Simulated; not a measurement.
A self-consistent single point of CdS (P3m1, 4 atoms in the cell) with the unnamed code.

Computed with PBEsol, PAW files made with PBE (plane waves; the unnamed code).

The change in words: lattice scaled by 0.98; basis.ecutwfc: 420 eV → 210 eV. Reference geometry:
```xyz
4
Lattice="2.0762 -3.5961 0.0000 2.0762 3.5961 0.0000 0.0000 0.0000 6.7402" Properties=species:S:1:pos:R:3 pbc="T T T"
Cd     2.0762    -1.1987     3.4201
Cd     2.0762     1.1987     0.0000
S      2.0762    -1.1987     5.9111
S      2.0762     1.1987     2.5410
```

Reference input (self-consistent single point, DFT, PBEsol, plane waves, PAW files made with PBE): basis.ecutwfc = 420 eV; kpoints.mp_grid.grid = 7 7 4; hamiltonian.xc = pbesol; hamiltonian.pseudopotentials = {kind: paw} (the program's default PAW files); scf.occupations.method = fermi_dirac; scf.occupations.width = 0.02 eV. This run's input differs from it in these lines:

Input for the unnamed code:
```diff
@@ -3,5 +3,5 @@
   lattice:
-    - [2.076210, -3.596101, 0.000000]
-    - [2.076210, 3.596101, 0.000000]
-    - [0.000000, 0.000000, 6.740160]
+    - [2.034686, -3.524179, 0.000000]
+    - [2.034686, 3.524179, 0.000000]
+    - [0.000000, 0.000000, 6.605357]
   atoms:
@@ -12,3 +12,3 @@
 basis:
-  ecutwfc: 420.0 eV
+  ecutwfc: 210.0 eV
 kpoints:
```

The program printed (abridged):

```
SCF iter   1: F=—  HF=-18129.882135 eV  |F-HF|=—  |Δ(HF+E_count)|=         —  Δρ=5.55e-2  dr2=1.32e0  ethr=3.10e-3  ⟨swp⟩=6.8  Hψ=3788  notcnv=0
all-band conjugate gradients solve this SCF's bands
preconditioner: auto → Resta (q_TF=auto, 2.469 Å⁻¹)
SCF iter   2: F=—  HF=-18129.275550 eV  |F-HF|=—  |Δ(HF+E_count)|=   6.07e-1  Δρ=2.18e-2  dr2=2.03e-1  ethr=2.54e-3  ⟨swp⟩=2.0  Hψ=1702  notcnv=0  defer=48
   [... lines left out ...]
SCF iter   5: F=—  HF=-18129.239643 eV  |F-HF|=—  |Δ(HF+E_count)|=   1.13e-3  Δρ=2.67e-4  dr2=1.00e-4  ethr=2.11e-6  ⟨swp⟩=2.5  Hψ=1438  notcnv=0  defer=48
SCF iter   6: F=—  HF=-18129.239797 eV  |F-HF|=—  |Δ(HF+E_count)|=   1.54e-4  Δρ=6.14e-5  dr2=5.33e-6  ethr=1.92e-7  ⟨swp⟩=2.0  Hψ=1369  notcnv=0  defer=48
SCF iter   7: F=—  HF=-18129.240258 eV  |F-HF|=—  |Δ(HF+E_count)|=   4.61e-4  Δρ=2.44e-5  dr2=4.44e-7  ethr=1.02e-8  ⟨swp⟩=2.0  Hψ=1400  notcnv=0  defer=48
SCF iter   8: F=-18129.240258 eV  HF=-18129.240258 eV  |F-HF|=2.10e-8  |Δ(HF+E_count)|=   3.69e-7  Δρ=6.39e-6  dr2=4.69e-8  ethr=1.92e-10  ⟨swp⟩=9.5  Hψ=4000  notcnv=0
SCF 1 converged in 8 iterations: F = -18129.240258 eV  dr2 = 4.69e-8
Free energy (F): -18129.240258 eV
Internal energy: -18129.240258 eV  (E = F + TS)
E sigma→0 (E₀):  -18129.240258 eV
Fermi energy:    8.081484 eV
--- Forces (eV/Å), atoms counted from 1 ---
  atom   1  Cd    -0.00000000    -0.00000000    -0.40734175
  atom   2  Cd     0.00000000     0.00000000     0.08731300
  atom   3  S      0.00000000    -0.00000000     0.25299168
  atom   4  S      0.00000000     0.00000000     0.06698038
--- Stress (GPa, compression-positive) ---
        1.955242       0.000000       0.000000
        0.000000       1.955242       0.000000
        0.000000       0.000000       3.479147
  P = ⅓ Tr σ = 2.4632 GPa (24.632 kbar)
  The stress holds the Pulay correction. Without it, at fixed plane waves, as pw.x and ABINIT print it: P = -104.2258 GPa
```

The run converged in 8 iterations. Against the reference run the free energy goes up by 2.83 eV/atom, the pressure goes from -1.03 to 2.46 GPa, the largest force goes from 0.339 to 0.407 eV/Å and the gap on the mesh goes from 1.041 to 1.345 eV.

The starting cell has typed, rounded lattice constants, without a prior relaxation at this level. Its lattice was rescaled by up to half a per cent. One atom was moved a little off its site on purpose. For this run, on top of that: lattice scaled by 0.98. The unnamed code's pressure includes its estimate of the finite-basis (Pulay) stress. Without the estimate this run gives -104.23 GPa. The cutoff lies below the one recommended for these files.
